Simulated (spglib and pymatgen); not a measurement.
An unreduced description of a crystal follows.

```cif
data_Ga2In2Te4
_chemical_formula_sum 'Ga2 In2 Te4'
_space_group_name_H-M_alt 'P 1'
_space_group_IT_number 1
_cell_length_a 6.95359
_cell_length_b 10.95258
_cell_length_c 12.12029
_cell_angle_alpha 56.406
_cell_angle_beta 29.365
_cell_angle_gamma 38.043
loop_
_space_group_symop_operation_xyz
  'x, y, z'
loop_
_atom_site_label
_atom_site_type_symbol
_atom_site_fract_x
_atom_site_fract_y
_atom_site_fract_z
_atom_site_occupancy
Ga1 Ga 0.35120 0.57416 0.90562 1
Ga2 Ga 0.35120 0.57416 0.40562 1
In1 In 0.35120 0.07416 0.90562 1
In2 In 0.35120 0.07416 0.40562 1
Te1 Te 0.53652 0.23150 0.98429 1
Te2 Te 0.85120 0.57416 0.48429 1
Te3 Te 0.16588 0.91682 0.32695 1
Te4 Te 0.85120 0.57416 0.82695 1
```

What is the symmetry of this crystal? Give space group, standard cell and sites.

Tetragonal, point group 4/mmm, Pearson symbol tI16; the primitive cell holds 8 atoms. Sites, in one of the equivalent choices of origin:

Space group I4/mcm (No. 140); a = 8.5703 Å, b = 8.5703 Å, c = 6.8197 Å, α = 90.00°, β = 90.00°, γ = 90.00°

| atom | site | symmetry | x | y | z |
|---|---|---|---|---|---|
| In | 4a | 422 | 0.0000 | 0.0000 | 0.2500 |
| Ga | 4b | -42m | 0.0000 | 0.5000 | 0.2500 |
| Te | 8h | m.2m | 0.1713 | 0.3287 | 0.0000 |

Structure: Materials Project mp-20408, relaxed with DFT. Analysis: spglib and pymatgen, 0.01 Å.
